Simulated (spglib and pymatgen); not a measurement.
Simulated powder pattern, Cu Kα1, λ = 1.54056 Å (kinematic, ideal powder, no thermal factors, no anomalous dispersion; the 14 strongest lines at most, above 1 %, up to 2θ = 90°):

```json
[
 {"2θ (°)": "20.95", "I/Imax (%)": "11"},
 {"2θ (°)": "29.80", "I/Imax (%)": "27"},
 {"2θ (°)": "36.72", "I/Imax (%)": "100"},
 {"2θ (°)": "39.78", "I/Imax (%)": "4.8"},
 {"2θ (°)": "42.65", "I/Imax (%)": "58"},
 {"2θ (°)": "47.98", "I/Imax (%)": "8.5"},
 {"2θ (°)": "50.48", "I/Imax (%)": "4.3"},
 {"2θ (°)": "52.90", "I/Imax (%)": "8.5"},
 {"2θ (°)": "61.90", "I/Imax (%)": "35"},
 {"2θ (°)": "66.12", "I/Imax (%)": "4.9"},
 {"2θ (°)": "70.20", "I/Imax (%)": "7.3"},
 {"2θ (°)": "74.18", "I/Imax (%)": "32"},
 {"2θ (°)": "78.09", "I/Imax (%)": "11"},
 {"2θ (°)": "85.75", "I/Imax (%)": "7.2"}
]
```

Task: To which candidate does the pattern belong?
(A) Ho3(GaNi3)2, Im-3m (No. 229), a = b = c = 8.8598 Å, α = β = γ = 90.00°
(B) Ho4Ga12Ni, Im-3m (No. 229), a = b = c = 8.4722 Å, α = β = γ = 90.00°
(C) Ho2Ni12P7, P-6 (No. 174), a = b = 8.9597 Å, c = 3.6612 Å, α = β = 90.00°, γ = 120.00°

Result: B, Ho4Ga12Ni, Im-3m (No. 229), a = b = c = 8.4722 Å, α = β = γ = 90.00°

Other candidates: Ho2Ni12P7, DFT-relaxed, Materials Project mp-28412; Ho3(GaNi3)2, DFT-relaxed, Materials Project mp-1191722.

The structure is the DFT-relaxed one (GGA, GGA+U or r2SCAN) of Materials Project entry mp-1106064. Worked out with spglib and pymatgen to 0.01 Å.
